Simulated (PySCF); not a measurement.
Gas-phase reaction: Ga2O + Br2 ⇌ 2 GaBr + O

Computed with PySCF (xtb for GFN2) and rigid-rotor harmonic-oscillator thermochemistry at 1 bar. † marks an energy on the PBE0/def2-TZVP geometry and frequencies; other levels use their own. CCSD(T) freezes the core. 6-31G* has spherical d functions here. Open shells (unrestricted): O (multiplicity 3, electronic degeneracy 9); the rest are closed-shell singlets. GFN2 has no spin-polarisation term. Spin-orbit splitting is ignored; it lowers the true energy and changes the entropy of O. B3LYP is the form with VWN-RPA correlation. Br, Ga: all electrons, no relativistic terms. CCSD(T) isn't extrapolated to the basis-set limit; its ΔH°(298 K) is 216.0 kJ in def2-SVP and 245.5 kJ in def2-TZVPP. The harmonic model lacks anharmonicity and excited electronic states, which grow with temperature; levels with a mode under 35 cm⁻¹ are left out. Soft modes under 120 cm⁻¹ make the harmonic entropy rough for Ga2O.

ΔH° and ΔS° at 298 K: B3LYP/def2-TZVP† 250 kJ, 133 J/K; CCSD(T)/def2-SVP† 216 kJ, 133 J/K; GFN2-xTB 689 kJ, 141 J/K; HF/6-31G* -27 kJ, 131 J/K.

With the heat capacities included, give log10 K (1 bar) at 1000, 1200, 1400, 2000, 2500 K from B3LYP/def2-TZVP†, CCSD(T)/def2-SVP†, GFN2-xTB, HF/6-31G*.


```tsv
T (K)	B3LYP/def2-TZVP†	CCSD(T)/def2-SVP†	GFN2-xTB	HF/6-31G*
1000	-6.1	-4.3	-28.7	8.2
1200	-3.9	-2.5	-22.7	8.0
1400	-2.4	-1.1	-18.4	7.8
2000	0.4	1.2	-10.8	7.5
2500	1.6	2.3	-7.2	7.3
```
